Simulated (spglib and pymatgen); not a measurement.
SiBi₂O₅ structure problem

SiBi$_{2}$O$_{5}$: orthorhombic, a = 15.1824 Å, b = 5.4812 Å, c = 5.3265 Å, α = 90.00°, β = 90.00°, γ = 90.00°.

### Question
Give the spacings of the planes (-1 1 1) and (223) and the angle between them.

### Answer
d(-1 1 1) = 3.704 Å, d(223) = 1.462 Å, angle between normals 27.6°; both lie in the zone [1 5 -4].

### Question
Compute d for (3 2 -1) and (3 -2 3) and their interplanar angle.

### Answer
d(3 2 -1) = 2.196 Å, d(3 -2 3) = 1.429 Å, angle between normals 128.8°; both lie in the zone [1 -3 -3].

### Question
Give the spacings of the planes (-1 2 0) and (323) and the angle between them.

### Answer
d(-1 2 0) = 2.697 Å, d(323) = 1.429 Å, angle between normals 62.4°; both lie in the zone [6 3 -8].

The structure is the DFT-relaxed one (GGA, GGA+U or r2SCAN) of Materials Project entry mp-28144. Worked out with spglib and pymatgen to 0.01 Å.
